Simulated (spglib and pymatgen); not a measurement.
Space group Pnma (No. 62); a = 6.959 Å, b = 4.051 Å, c = 7.881 Å, α = β = γ = 90.00°

```csv
atom,site,symmetry,x,y,z
Tm,4c,.m.,0.0261,0.2500,0.6808
Mn,4c,.m.,0.1326,0.2500,0.0543
Ge,4c,.m.,0.2730,0.2500,0.3787
```

Task: Expand the sites to the full conventional cell.

Result: 12 atoms, in fractional coordinates:

```json
[
 {"atom": "Tm", "x": "0.0261", "y": "0.2500", "z": "0.6808"},
 {"atom": "Tm", "x": "0.4739", "y": "0.7500", "z": "0.1808"},
 {"atom": "Tm", "x": "0.5261", "y": "0.2500", "z": "0.8192"},
 {"atom": "Tm", "x": "0.9739", "y": "0.7500", "z": "0.3192"},
 {"atom": "Mn", "x": "0.1326", "y": "0.2500", "z": "0.0543"},
 {"atom": "Mn", "x": "0.3674", "y": "0.7500", "z": "0.5543"},
 {"atom": "Mn", "x": "0.6326", "y": "0.2500", "z": "0.4457"},
 {"atom": "Mn", "x": "0.8674", "y": "0.7500", "z": "0.9457"},
 {"atom": "Ge", "x": "0.2270", "y": "0.7500", "z": "0.8787"},
 {"atom": "Ge", "x": "0.2730", "y": "0.2500", "z": "0.3787"},
 {"atom": "Ge", "x": "0.7270", "y": "0.7500", "z": "0.6213"},
 {"atom": "Ge", "x": "0.7730", "y": "0.2500", "z": "0.1213"}
]
```

Coordinates from mp-20114 of the Materials Project (computed, not measured). (spglib and pymatgen; tolerance 0.01 Å.)
